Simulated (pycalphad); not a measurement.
Computed with pycalphad from the COST 507 light-alloy database (1999), at 1 atm. No gas phase is included, though pure Al would boil below 2777 °C. The data set is of 1999 and partly superseded. Kinetics are ignored, which matters at the lower temperatures.

Question: How does the equilibrium phase assembly of Ta-71.7Al (at.%) change on cooling from 2777 °C to 227 °C?

Answer: 
```csv
T (°C),phases above,phases below
1623.2,LIQUID,AL3M_D022 + LIQUID
1553.4,AL3M_D022 + LIQUID,AL3M_D022 + AL3TA2_H
1225.0,AL3M_D022 + AL3TA2_H,AL3M_D022 + AL3TA2_L
```
Changes were sought between steps of 75 K, so a narrower field can be missed.

Database names, with the compositions (at.%) that they take in these runs: AL3M_D022: Al 75 Ta 25; AL3TA2_H: Al 60 Ta 40; AL3TA2_L: Al 60 Ta 40.
